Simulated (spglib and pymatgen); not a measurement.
Total pair distribution g(r) of the ideal crystal, all pairs weighted alike, broadened by a Gaussian of σ = 0.08 Å:

```tsv
r (Å)	g(r)
2.6	0.00
2.7	0.01
2.8	0.26
2.9	1.73
3.0	4.18
3.1	4.98
3.2	3.19
3.3	0.79
3.4	0.67
3.5	1.54
3.6	1.01
3.7	0.52
3.8	0.42
3.9	0.33
4.0	0.48
4.1	1.24
4.2	1.68
4.3	1.53
4.4	1.40
4.5	0.73
4.6	0.53
4.7	0.62
4.8	0.38
4.9	0.08
5.0	0.15
5.1	0.36
5.2	0.27
5.3	0.26
5.4	0.59
5.5	1.43
5.6	1.83
5.7	1.64
5.8	2.13
5.9	2.92
6.0	2.20
```

Task: To which candidate does the pair distribution belong?
(A) YSbO4, P-1 (No. 2), a = 5.3517 Å, b = 7.4776 Å, c = 7.5857 Å, α = 81.05°, β = 88.10°, γ = 89.70°
(B) Y3Cu3Sb4, I-43d (No. 220), a = b = c = 9.5678 Å, α = β = γ = 90.00°
(C) Tm5(SiSb)2, Cmce (No. 64), a = 14.8576 Å, b = 7.7264 Å, c = 7.7474 Å, α = β = γ = 90.00°
(D) Y5(SiSb)2, Cmce (No. 64), a = 15.1288 Å, b = 7.8798 Å, c = 7.8943 Å, α = β = γ = 90.00°

Result: D, Y5(SiSb)2, Cmce (No. 64), a = 15.1288 Å, b = 7.8798 Å, c = 7.8943 Å, α = β = γ = 90.00°

Other candidates: Y3Cu3Sb4, DFT-relaxed, Materials Project mp-1106051; Tm5(SiSb)2, DFT-relaxed, Materials Project mp-11749; YSbO4, DFT-relaxed, Materials Project mp-1207765.

Coordinates from mp-1207727 of the Materials Project (computed, not measured). (spglib and pymatgen; tolerance 0.01 Å.)
